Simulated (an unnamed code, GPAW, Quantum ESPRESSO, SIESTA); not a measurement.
**One structure in several programs: PbO (P1, 8 atoms in the cell)**

Self-consistent single point, at a second geometry (lattice scaled by 0.98). First geometry:

```xyz
8
Lattice="5.7908 0.0000 0.0000 0.0000 5.9551 0.0000 0.0000 0.0000 5.4517" Properties=species:S:1:pos:R:3 pbc="T T T"
Pb     2.8224     1.5926     4.1273
Pb     3.0068     4.2719     1.4055
Pb     0.1067     1.6297     1.3274
Pb     5.6133     4.3464     4.0356
O      0.6663     2.2370     4.7828
O      5.1484     3.6711     1.9462
O      2.2370     2.3551     2.0232
O      3.5622     3.7166     4.7654
```

Shared settings, as the unnamed code writes them: kpoints.mp_grid.grid = 3 3 3; scf.occupations.method = fermi_dirac; scf.occupations.width = 0.01 eV. Potentials and cutoffs stand in the table.

```csv
code,model,ΔF from the first geometry (meV/atom),pressure (GPa),largest force (eV/Å),gap on the mesh (eV),cutoff
GPAW,"PBEsol, GPAW PAW datasets PBEsol (made by gpaw-setup)",-25.5,–,1.281,2.240,950 eV
Quantum ESPRESSO,"PBEsol, GBRV 1.5 ultrasoft (PBESOL) pseudopotentials",-22.7,-0.76,1.306,2.261,40 Ry
SIESTA,"GGA PBEsol, numerical atomic orbitals DZP, PseudoDojo PBEsol standard norm-conserving potentials (rewritten from UPF to PSML)",-11.4,0.97,1.737,2.180,grid 300 Ry
unnamed code,"PBEsol, PAW files made with PBE",-21.0,-0.69,1.326,2.254,default
```

Size of the force on each atom (eV/Å): Sizes of forces hide their directions.

```
code                Pb1    Pb2    Pb3    Pb4     O5     O6     O7     O8
----------------  -----  -----  -----  -----  -----  -----  -----  -----
GPAW              1.012  1.029  0.861  0.702  1.164  0.185  1.281  0.817
Quantum ESPRESSO  0.961  1.074  0.883  0.709  1.180  0.159  1.306  0.819
SIESTA            0.534  1.737  1.354  0.933  1.538  0.234  1.688  0.946
unnamed           0.923  1.121  0.907  0.711  1.201  0.147  1.326  0.826
```

A dash marks a value that a program does not give, or that is left out as unsure.

Gaps are read on the mesh.

On the unnamed code's run: spin-orbit coupling is off.

The spread over the programs that give each value: ΔF from the first geometry within 14.1 meV/atom; pressure within 1.73 GPa; largest force within 0.456 eV/Å; gap on the mesh within 0.081 eV.

SIESTA uses small atom-centred bases, whose incompleteness enters pressures, forces and empty levels differently from a plane-wave cutoff. The unnamed code's pressure is given at a fixed set of plane waves, as the other plane-wave codes print theirs; with its correction for the finite basis it is -0.50 GPa. The pressure of GPAW is left out: its cutoff lies under the one at which its stress was checked. In the pressure, SIESTA (by 1.70) lies more than 1 GPa from the median of the plane-wave programs. In the force vectors, SIESTA (by 0.706) lies more than 0.08 eV/Å from the median of the plane-wave programs.

The starting cell comes from a database of computed structures (which also holds hypothetical and non-ambient phases and stackings), without a prior relaxation at this level. Its atoms were displaced at random from the sites of space group no. 29. For this run, on top of that: lattice scaled by 0.98.

Left out of this page: CP2K (unsound by tests on forces, stress, charge or solver warnings).

Keys are those of the unnamed code.
